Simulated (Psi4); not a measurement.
HCl2Ge, charge +1, singlet, geometry from GFN2-xTB (a state made from the parent by changing its charge); BHHLYP/STO-3G run with Psi4.

Here is a job for Psi4.
```
memory 2 GB

molecule mol {
1 1
  Cl   -0.529269   -1.753536    0.009501
  Ge    0.510236    0.003494    0.016732
  Cl   -0.551665    1.746225   -0.038334
  H     2.048312    0.012489   -0.045252
}

set basis sto-3g
set reference rks
set scf_type pk
set puream true
set d_convergence 1e-8
set dft_radial_points 99
set dft_spherical_points 590

energy('bhhlyp')
print_variables()
```

Output, abridged:

```
   => Loading Basis Set <=

    Name: STO-3G
    Role: ORBITAL
    Keyword: BASIS

         ---------------------------------------------------------
                                   SCF
               by Justin Turney, Rob Parrish, Andy Simmonett
                          and Daniel G. A. Smith
                              RKS Reference
         ---------------------------------------------------------

  ==> Geometry <==

    Molecular point group: c1
    Full point group: C1

    Geometry (in Angstrom), charge = 1, multiplicity = 1:

       Center              X                  Y                   Z               Mass
    ------------   -----------------  -----------------  -----------------  -----------------
         CL          -0.542954438040    -1.753640993343     0.008237865627    34.968852682000
         GE           0.496550561960     0.003389006657     0.015468865627    73.921177761000
         CL          -0.565350438040     1.746120006657    -0.039597134373    34.968852682000
         H            2.034626561960     0.012384006657    -0.046515134373     1.007825032230

  Running in c1 symmetry.

  Rotational constants: A =      0.38388  B =      0.07870  C =      0.06531 [cm^-1]
  Rotational constants: A =  11508.33914  B =   2359.22251  C =   1958.01800 [MHz]
  Nuclear repulsion =  342.469474152561418

  Charge       = 1
  Multiplicity = 1
  Electrons    = 66
  Nalpha       = 33
  Nbeta        = 33

  ==> Algorithm <==

  SCF Algorithm Type is PK.
  DIIS enabled.
  MOM disabled.
  Fractional occupation disabled.
  Guess Type is SAD.
  Energy threshold   = 1.00e-06
  Density threshold  = 1.00e-08
  Integral threshold = 1.00e-12

  ==> Primary Basis <==

  Basis Set: STO-3G
    Blend: STO-3G
    Number of shells: 19
    Number of basis functions: 37
    Number of Cartesian functions: 38
    Spherical Harmonics?: true
    Max angular momentum: 2

  ==> DFT Potential <==

   => LibXC <=

    Version 7.1.2
    S. Lehtola, C. Steigemann, M. J. T. Oliveira, and M. A. L. Marques,  SoftwareX 7, 1–5 (2018) (10.1016/j.softx.2017.11.002)

   => Composite Functional: BHANDHLYP <=

    BHandHLYP Hyb-GGA Exchange-Correlation Functional

    A. D. Becke,  J. Chem. Phys. 98, 1372 (1993) (10.1063/1.464304)
    Defined through Gaussian implementation.

    Deriv               =              1
    GGA                 =           TRUE
    Meta                =          FALSE

    Exchange Hybrid     =           TRUE
    MP2 Hybrid          =          FALSE

   => Exchange Functionals <=

    0.5000         Becke 88

   => Exact (HF) Exchange <=

    0.5000               HF

   => Correlation Functionals <=

    1.0000   Lee, Yang & Parr

   => LibXC Density Thresholds  <==

    XC_HYB_GGA_XC_BHANDHLYP:  1.00E-15

   => Molecular Quadrature <=

    Radial Scheme          =       TREUTLER
    Pruning Scheme         =           NONE
    Nuclear Scheme         =       TREUTLER

    Blocking Scheme        =         OCTREE
    BS radius alpha        =              1
    Pruning alpha          =              1
    Radial Points          =             99
    Spherical Points       =            590
    Total Points           =         208862
    Total Blocks           =           1597
    Max Points             =            256
    Max Functions          =             31
    Weights Tolerance      =       1.00E-15

  ==> Integral Setup <==

  Using in-core PK algorithm.
   Calculation information:
      Number of atoms:                   4
      Number of AO shells:              19
      Number of primitives:             57
      Number of atomic orbitals:        38
      Number of basis functions:        37

      Integral cutoff                 1.00e-12
      Number of threads:                 1

  Performing in-core PK
  Using 494912 doubles for integral storage.
  We computed 12719 shell quartets total.
  Whereas there are 18145 unique shell quartets.

  ==> DiskJK: Disk-Based J/K Matrices <==

    J tasked:                  Yes
    K tasked:                  Yes
    wK tasked:                  No
    Schwarz Cutoff:          1E-12

  Minimum eigenvalue in the overlap matrix is 3.3025527949E-01.
  Reciprocal condition number of the overlap matrix is 1.8494450845E-01.
    Using symmetric orthogonalization.

  ==> Pre-Iterations <==

  SCF Guess: Superposition of Atomic Densities via on-the-fly atomic UHF (no occupation information).

   -------------------------
    Irrep   Nso     Nmo
   -------------------------
     A         37      37
   -------------------------
    Total      37      37
   -------------------------

  ==> Iterations <==

                        Total Energy        Delta E     RMS |[F,P]|

   @RKS iter SAD: -2961.97329695806502   -2.96197e+03   0.00000e+00
   @RKS iter   1: -2963.70606198537689   -1.73277e+00   1.57607e-02 DIIS/ADIIS
   @RKS iter   2: -2963.87539482929878   -1.69333e-01   6.67751e-03 DIIS/ADIIS
   @RKS iter   3: -2963.93241074199022   -5.70159e-02   1.35497e-03 DIIS/ADIIS
   @RKS iter   4: -2963.93505956021272   -2.64882e-03   1.38823e-04 DIIS/ADIIS
   @RKS iter   5: -2963.93510040819183   -4.08480e-05   2.74018e-05 DIIS
   @RKS iter   6: -2963.93510254514740   -2.13696e-06   2.81051e-06 DIIS
   @RKS iter   7: -2963.93510256473928   -1.95919e-08   2.63523e-07 DIIS
   @RKS iter   8: -2963.93510256497211   -2.32831e-10   6.22392e-08 DIIS
   @RKS iter   9: -2963.93510256498894   -1.68257e-11   9.73333e-09 DIIS
  Energy and wave function converged.

  ==> Post-Iterations <==

   Electrons on quadrature grid:
      Ntotal   =   66.0000002029 ; deviation = 2.029e-07

    Orbital Energies [Eh]
    ---------------------

    Doubly Occupied:

       1A   -397.028843     2A   -102.025371     3A   -102.025368
       4A    -49.334619     5A    -44.763319     6A    -44.759759
       7A    -44.758971     8A    -10.004627     9A    -10.004470
      10A     -7.656251    11A     -7.656090    12A     -7.646099
      13A     -7.645938    14A     -7.643985    15A     -7.643983
      16A     -6.327489    17A     -4.484830    18A     -4.483443
      19A     -4.478911    20A     -1.186602    21A     -1.156230
      22A     -0.836531    23A     -0.820532    24A     -0.816114
      25A     -0.815635    26A     -0.812014    27A     -0.806847
      28A     -0.702153    29A     -0.676735    30A     -0.637117
      31A     -0.592821    32A     -0.591222    33A     -0.588362

    Virtual:

      34A     -0.273720    35A     -0.184129    36A     -0.033583
      37A      0.076848

    Final Occupation by Irrep:
              A
    DOCC [    33 ]
    NA   [    33 ]
    NB   [    33 ]

  @RKS Final Energy: -2963.93510256498894

   => Energetics <=

    Nuclear Repulsion Energy =            342.4694741525614177
    One-Electron Energy =               -4800.7259250609731680
    Two-Electron Energy =                1563.7893865773910420
    DFT Exchange-Correlation Energy =     -69.4680382339687554
    Empirical Dispersion Energy =           0.0000000000000000
    VV10 Nonlocal Energy =                  0.0000000000000000
    Total Energy =                      -2963.9351025649889380

Computation Completed

Properties will be evaluated at   0.000000,   0.000000,   0.000000 [a0]

Properties computed using the SCF density matrix

 Multipole Moments:

 ------------------------------------------------------------------------------------
     Multipole            Electronic (a.u.)      Nuclear  (a.u.)        Total (a.u.)
 ------------------------------------------------------------------------------------

 L = 1.  Multiply by 2.5417464519 to convert [e a0] to [Debye]
 Dipole X            :          2.9655615           -1.7327624            1.2327991
 Dipole Y            :          0.0218392           -0.0132745            0.0085648
 Dipole Z            :          0.2093344           -0.1599067            0.0494276
 Magnitude           :                                                    1.2338193

 ------------------------------------------------------------------------------------

  Variable Map:
  ----------------------------------------------------------------------------
  "CURRENT ENERGY"              =>   -2963.935102564989
  "CURRENT REFERENCE ENERGY"    =>   -2963.935102564989
  "DD SOLVATION ENERGY"         =>       0.000000000000
  "DFT FUNCTIONAL TOTAL ENERGY" =>   -2963.935102564989
  "DFT TOTAL ENERGY"            =>   -2963.935102564989
  "DFT VV10 ENERGY"             =>       0.000000000000
  "DFT XC ENERGY"               =>     -69.468038233969
  "GRID ELECTRONS ALPHA"        =>      33.000000101462
  "GRID ELECTRONS BETA"         =>      33.000000101462
  "GRID ELECTRONS TOTAL"        =>      66.000000202924
  "NUCLEAR REPULSION ENERGY"    =>     342.469474152561
  "ONE-ELECTRON ENERGY"         =>   -4800.725925060973
  "PCM POLARIZATION ENERGY"     =>       0.000000000000
  "PE ENERGY"                   =>       0.000000000000
  "SCF ITERATION ENERGY"        =>   -2963.935102564989
  "SCF ITERATIONS"              =>       9.000000000000
  "SCF TOTAL ENERGY"            =>   -2963.935102564989
  "TWO-ELECTRON ENERGY"         =>    1563.789386577391
  "XC GRID RADIAL POINTS"       =>      99.000000000000
  "XC GRID SPHERICAL POINTS"    =>     590.000000000000
  "XC GRID TOTAL POINTS"        =>  208862.000000000000

  Array Variable Map:
  ----------------------------------------------------------------------------
  "CURRENT DIPOLE"              =>       1.232799117010 ... 0.049427619845 1 by 3
  "SCF DIPOLE"                  =>       1.232799117010 ... 0.049427619845 1 by 3
  "SCF TOTAL ENERGIES"          =>   -2961.973296958065 ... -2963.935102564989 1 by 10
```
